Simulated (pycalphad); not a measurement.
Computed with pycalphad from the COST 507 light-alloy database (1999), at 1 atm. No gas phase is included, though pure Al would boil below 3050 K. The database dates from 1999; later assessments differ in places, in temperatures and in the compounds included. Diffusion is slow at the low end, where real alloys seldom reach equilibrium.

How does the equilibrium phase assembly of Ta-48.8Al (at.%) change on cooling from 3050 K to 500 K?


```csv
T (K),phases above,phases below
1991.2,LIQUID,LIQUID + SIGMA
1819.8,LIQUID + SIGMA,AL3TA2_H + SIGMA
1498.1,AL3TA2_H + SIGMA,AL3TA2_L + SIGMA
```
Changes were sought between steps of 75 K, so a narrower field can be missed.

Database names, with the compositions (at.%) that they take in these runs: SIGMA: Ta 57-63 Al 37-43; AL3TA2_H: Al 60 Ta 40; AL3TA2_L: Al 60 Ta 40.
